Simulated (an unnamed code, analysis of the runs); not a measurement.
# Conductance against length: chain of 1 thiophene ring with direct metal-carbon ends, between Au (111) faces with adatoms, and longer members, part 2 of 2

How fast does the conductance fall as the molecule grows?

unnamed code; DFT PBE, plane waves, PAW; relaxation of a junction, electrodes held but for their tips (the session's first sound run).

So far, conductance of the junction (G₀): step 3 (transmission between the leads, 81 atoms, units 1) 0.301.

## Step 6: Transmission, 88 atoms, units 2 (continued)

The transmission, one spin by energy, zero at the Fermi level:

| energy (eV) | transmission, one spin |
| --- | --- |
| -0.700 | 0.0483 |
| -0.665 | 0.049 |
| -0.595 | 0.0523 |
| -0.560 | 0.0553 |
| -0.490 | 0.0653 |
| -0.455 | 0.0737 |
| -0.420 | 0.0885 |
| -0.350 | 0.135 |
| -0.315 | 0.178 |
| -0.280 | 0.250 |
| -0.210 | 0.583 |
| -0.175 | 0.868 |
| -0.140 | 1.01 |
| -0.105 | 0.855 |
| -0.070 | 0.543 |
| -0.035 | 0.354 |
| 0.000 | 0.239 |
| 0.035 | 0.170 |
| 0.070 | 0.127 |
| 0.105 | 0.0984 |
| 0.175 | 0.0645 |
| 0.210 | 0.0530 |
| 0.280 | 0.0425 |
| 0.315 | 0.0419 |
| 0.350 | 0.0523 |
| 0.385 | 0.188 |
| 0.420 | 0.113 |
| 0.455 | 0.0238 |
| 0.490 | 0.0197 |
| 0.560 | 0.0173 |
| 0.595 | 0.0164 |
| 0.665 | 0.0150 |
| 0.700 | 0.0145 |

The conductance is 0.279 G₀. The conductance is 0.93 times that of the last run that gave one. The lead's Hamiltonian steps by 21.8 meV, which the program lets pass, though it counts in the error estimate. The largest term of the program's error estimate is 47 %, from the steps of its leads' Hamiltonians or their offsets.

## Step 7: Conductance and thermopower from T(E), 88 atoms

This step: Landauer integrals over the computed T(E), interpolated linearly between its energies (analysis of the runs above).

This step gave:

```yaml
conductance_at_300_k_interpolated_from_t_e: 0.2834 G₀
thermopower_at_300_k: 77.70 μV/K
lorenz_number_over_l0: 1.079
```

The thermopower is 77.7 μV/K. The Lorenz ratio is 1.08, where the Wiedemann-Franz law gives 1. These values rest on a semilocal level alignment and on the mesh across the current. Moving the level by up to 0.1 eV either way gives 36 to 78 μV/K.

## Step 8: Relaxation of the scattering region, 95 atoms, units 3

This step: DFT PBE, plane waves, PAW; relaxation of a junction, electrodes held but for their tips (unnamed code).

System of this step: chain of 3 thiophene rings with direct metal-carbon ends, between Au (111) faces with adatoms. The cell holds 95 atoms: 74 Au, 12 C, 3 S and 6 H. Cell: a = 8.825 Å, b = 8.825 Å, c = 35.497 Å, α = 90.0°, β = 90.0°, γ = 60.0°. Electrodes: Au (111) 3x3 face with an adatom; the apex atoms were set 14.217 Å apart; the free molecule is c1csc(-c2ccc(-c3cccs3)s2)c1. Regions: lower lead, 37 atoms (37 Au); bridge, 21 atoms (12 C, 3 S and 6 H); upper lead, 37 atoms (37 Au). The structure is stacked along c, and the current runs across the ab planes.

Contents of input.yaml:

```yaml
crystal:
  lattice:
    - [8.8246926292, 0.0, 0.0]
    - [4.4123463146, 7.6424079975, 0.0]
    - [0.0, 0.0, 35.4966547924]
  atoms:
    - { symbol: Au, position: [0.722222222, 0.722222222, 0.0] }
    - { symbol: Au, position: [0.722222222, 0.055555556, 0.0] }
    - { symbol: Au, position: [0.722222222, 0.388888889, 0.0] }
    - { symbol: Au, position: [0.055555556, 0.722222222, 0.0] }
    - { symbol: Au, position: [0.055555556, 0.055555556, 0.0] }
    - { symbol: Au, position: [0.055555556, 0.388888889, 0.0] }
    - { symbol: Au, position: [0.388888889, 0.722222222, 0.0] }
    - { symbol: Au, position: [0.388888889, 0.055555556, 0.0] }
    - { symbol: Au, position: [0.388888889, 0.388888889, 0.0] }
    - { symbol: Au, position: [0.833333333, 0.833333333, 0.067662069] }
    - { symbol: Au, position: [0.833333333, 0.166666667, 0.067662069] }
    - { symbol: Au, position: [0.833333333, 0.5, 0.067662069] }
    - { symbol: Au, position: [0.166666667, 0.833333333, 0.067662069] }
    - { symbol: Au, position: [0.166666667, 0.166666667, 0.067662069] }
    - { symbol: Au, position: [0.166666667, 0.5, 0.067662069] }
    - { symbol: Au, position: [0.5, 0.833333333, 0.067662069] }
    - { symbol: Au, position: [0.5, 0.166666667, 0.067662069] }
    - { symbol: Au, position: [0.5, 0.5, 0.067662069] }
    - { symbol: Au, position: [0.944444444, 0.944444444, 0.135324139] }
    - { symbol: Au, position: [0.944444444, 0.277777778, 0.135324139] }
    - { symbol: Au, position: [0.944444444, 0.611111111, 0.135324139] }
    - { symbol: Au, position: [0.277777778, 0.944444444, 0.135324139] }
    - { symbol: Au, position: [0.277777778, 0.277777778, 0.135324139] }
    - { symbol: Au, position: [0.277777778, 0.611111111, 0.135324139] }
    - { symbol: Au, position: [0.611111111, 0.944444444, 0.135324139] }
    - { symbol: Au, position: [0.611111111, 0.277777778, 0.135324139] }
    - { symbol: Au, position: [0.611111111, 0.611111111, 0.135324139] }
    - { symbol: Au, position: [0.055555556, 0.055555556, 0.202986208] }
    - { symbol: Au, position: [0.055555556, 0.388888889, 0.202986208] }
    - { symbol: Au, position: [0.055555556, 0.722222222, 0.202986208] }
[... 59 atom lines left out ...]
    - { symbol: Au, position: [0.944444444, 0.611111111, 0.932337931] }
    - { symbol: Au, position: [0.944444444, 0.944444444, 0.932337931] }
    - { symbol: Au, position: [0.944444444, 0.277777778, 0.932337931] }
    - { symbol: Au, position: [0.277777778, 0.611111111, 0.932337931] }
    - { symbol: Au, position: [0.277777778, 0.944444444, 0.932337931] }
    - { symbol: Au, position: [0.277777778, 0.277777778, 0.932337931] }
kpoints:
  mp_grid: { grid: [2, 2, 1] }
scf:
  occupations: { method: fermi_dirac, width: 0.1 }
hamiltonian:
  xc: pbe
relax:
  constraints:
    - { sites: [0, 1, 2, 3, 4, 5, 6, 7, 8, 9, 10, 11, 12, 13, 14, 15, 16, 17, 18, 19, 20, 21, 22, 23, 24, 25, 26, 27, 28, 29, 30, 31, 32, 33, 34, 35, 59, 60, 61, 62, 63, 64, 65, 66, 67, 68, 69, 70, 71, 72, 73, 74, 75, 76, 77, 78, 79, 80, 81, 82, 83, 84, 85, 86, 87, 88, 89, 90, 91, 92, 93, 94] }
  f_tol: 0.05
  max_steps: 35
```

On the command line:

```console
$ dft run input.yaml --threads 16 --pin off --max-ram 61440MiB --backend cuda --events-out ev --progress --plain --runs-dir out
```

Elapsed: 9.9 s, on 1 × NVIDIA GB200 with 16 threads of Arm Neoverse V2, shared host; peak memory 1.9 GiB.

Relaxation path:

| step | energy less that of the first step (eV) | largest force component (eV/Å) |
| --- | --- | --- |
| 1 | 0.0000 | 1.3992 |
| 2 | -0.1175 | 0.8166 |
| 3 | -0.1702 | 0.1587 |
| 4 | -0.1721 | 0.0714 |
| 5 | -0.1731 | 0.0334 |

The atoms that moved most (Å):

| atom | dx | dy | dz | length |
| --- | --- | --- | --- | --- |
| S52 | -0.105 | -0.018 | 0.012 | 0.107 |
| S42 | -0.105 | 0.018 | -0.012 | 0.107 |
| C51 | -0.102 | -0.006 | 0.032 | 0.107 |
| C38 | -0.102 | 0.006 | -0.032 | 0.107 |
| C39 | -0.096 | -0.002 | 0.022 | 0.098 |
| C50 | -0.096 | 0.002 | -0.022 | 0.098 |
| C48 | -0.096 | -0.005 | -0.017 | 0.097 |
| C41 | -0.096 | 0.005 | 0.017 | 0.097 |

The largest force component on a free atom ends at 0.033 eV/Å, under the limit of 0.05. The apex atoms end 14.25 Å apart, and their nearest bridge atoms lie at 2.01 Å (Au–C) and 2.01 Å (Au–C).

## Step 9: Summary of results

* conductance, chain of 1 thiophene ring with direct metal-carbon ends: 0.301 G₀
* thermopower, chain of 1 thiophene ring with direct metal-carbon ends: 16.0 μV/K
* conductance, chain of 2 thiophene rings with direct metal-carbon ends: 0.279 G₀
* thermopower, chain of 2 thiophene rings with direct metal-carbon ends: 77.7 μV/K

What this shows: Semilocal functionals put a molecule's frontier levels too near the Fermi level, so conductances off resonance usually come out too high. The mesh of 4 × 4 points across the current is coarse: where the lead's channel count steps, T(E) can show bumps that belong to the mesh. Transport is coherent and elastic here: the atoms are frozen, so scattering by vibrations plays no part. Spin-orbit coupling is left out, which matters for the bands of heavy atoms. One term of the program's error estimate for a conductance, of a junction or of the perfect wire, reaches 47 % in this session.

[Logs are printed without paths, hosts, clocks, repeated set-up lines and the standing remarks that a program may print on its own settings, such as how far it seeks lower states.]

[Hosts, paths, dates, database ids (printed as entryN), source tags and the programs' standing remarks are cut or masked in the printed files.]
